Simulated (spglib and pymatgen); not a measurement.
# SrCaPb₆: a form to analyse

```cif
data_CaPb6Sr
_chemical_formula_sum 'Sr1 Ca1 Pb6'
_space_group_name_H-M_alt 'P4/mmm'
_space_group_IT_number 123
_space_group_name_Hall '-P 4 2'
_cell_length_a 4.96147
_cell_length_b 4.96147
_cell_length_c 9.91244
_cell_angle_alpha 90.000
_cell_angle_beta 90.000
_cell_angle_gamma 90.000
loop_
_atom_site_label
_atom_site_type_symbol
_atom_site_symmetry_multiplicity
_atom_site_Wyckoff_symbol
_atom_site_fract_x
_atom_site_fract_y
_atom_site_fract_z
_atom_site_occupancy
Sr1 Sr 1 b 0.00000 0.00000 0.50000 1
Ca1 Ca 1 a 0.00000 0.00000 0.00000 1
Pb1 Pb 4 i 0.00000 0.50000 0.24479 1
Pb2 Pb 1 c 0.50000 0.50000 0.00000 1
Pb3 Pb 1 d 0.50000 0.50000 0.50000 1
```

List the strongest reflections for Fe Kα radiation (λ = 1.93735 Å).

Simulated powder pattern, Fe Kα, λ = 1.93735 Å (kinematic, ideal powder, no thermal factors, no anomalous dispersion; the 30 strongest lines at most, above 1 %, up to 2θ = 90°):

```
2θ (°)  I/Imax (%)    hkl
------  ----------  -----
22.52          7.9  (100)
22.54          3.9  (002)
32.06          3.5  (110)
32.07          7.0  (102)
39.54          100  (112)
45.97           34  (200)
46.02           17  (004)
51.77          2.1  (210)
51.78          2.0  (202)
51.82          2.1  (104)
57.15          3.2  (212)
57.18          1.5  (114)
67.04           12  (220)
67.08           23  (204)
71.75          1.7  (214)
80.72           29  (312)
80.80           14  (116)
85.15           13  (224)
```

The structure is the DFT-relaxed one (GGA, GGA+U or r2SCAN) of Materials Project entry mp-1218699. (spglib and pymatgen; tolerance 0.01 Å.)
